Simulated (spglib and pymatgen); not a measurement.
# NaPrSe2: one structure

```yaml
crystal:
  lattice:
    - [2.15158, 1.24222, 6.93020]
    - [-2.15158, 1.24222, 6.93020]
    - [0.00000, -2.48443, 6.93020]
  atoms:
    - { symbol: Na, position: [0.50000, 0.50000, 0.50000] }
    - { symbol: Pr, position: [0.00000, 0.00000, 0.00000] }
    - { symbol: Se, position: [0.74673, 0.74673, 0.74673] }
    - { symbol: Se, position: [0.25327, 0.25327, 0.25327] }
```

**Question.** Give the reciprocal lattice vectors (with 2π) and the volume of the Brillouin zone.

**Answer.** rows in 1/Å:
```
 1.4601   0.8430   0.3022
-1.4601   0.8430   0.3022
 0.0000  -1.6860   0.3022
```

Zone volume 2.232 Å⁻³.

**Question.** Reduce the Γ-centred 12×12×12 Monkhorst–Pack mesh by symmetry and time reversal: how many points are left?

**Answer.** 189 of 1728.

**Question.** Give a standard band path and its points in this reciprocal basis.

**Answer.** One answer among several that fit: the path of Hinuma et al. (seekpath, lattice type hR1): Γ–T, T–H_2, H_0–L, L–Γ, Γ–S_0, S_2–F, F–Γ.

```json
[
 {"point": "Γ", "k1": "0.0000", "k2": "0.0000", "k3": "0.0000"},
 {"point": "T", "k1": "0.5000", "k2": "0.5000", "k3": "0.5000"},
 {"point": "H_2", "k1": "0.8119", "k2": "0.1881", "k3": "0.5000"},
 {"point": "H_0", "k1": "0.5000", "k2": "-0.1881", "k3": "0.1881"},
 {"point": "L", "k1": "0.5000", "k2": "0.0000", "k3": "0.0000"},
 {"point": "S_0", "k1": "0.3440", "k2": "-0.3440", "k3": "0.0000"},
 {"point": "S_2", "k1": "0.6560", "k2": "0.0000", "k3": "0.3440"},
 {"point": "F", "k1": "0.5000", "k2": "0.0000", "k3": "0.5000"}
]
```

Coordinates from mp-999461 of the Materials Project (computed, not measured). Worked out with spglib and pymatgen to 0.01 Å.
